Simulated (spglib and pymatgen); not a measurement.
A powder of Sm(CoGe)$_{2}$ is tetragonal.

Simulated powder pattern, Fe Kα, λ = 1.93735 Å (kinematic, ideal powder, no thermal factors, no anomalous dispersion; the 18 strongest lines at most, above 1 %, up to 2θ = 90°):

```csv
2θ (°),I/Imax (%)
30.43,7.7
40.46,27
44.19,100
44.80,5.3
46.51,84
58.55,56
61.94,7.8
64.75,26
67.42,1.9
76.18,43
76.63,4.3
83.83,22
87.51,19
```

### Question
What lattice and cell parameters give these lines?

### Answer
Centring I, a = 3.9617 Å, b = 3.9617 Å, c = 10.1680 Å, α = 90.00°, β = 90.00°, γ = 90.00°. Lines: 30.43° (101), 40.46° (110), 44.19° (103), 44.80° (004), 46.51° (112), 58.55° (200), 61.94° (114), 64.75° (105), 67.42° (211), 76.18° (213), 76.63° (204), 83.83° (116), 87.51° (220). The structure behind the pattern has space group I4/mmm (No. 139); the lines alone need not fix it.

Coordinates from mp-4334 of the Materials Project (computed, not measured). Worked out with spglib and pymatgen to 0.01 Å.
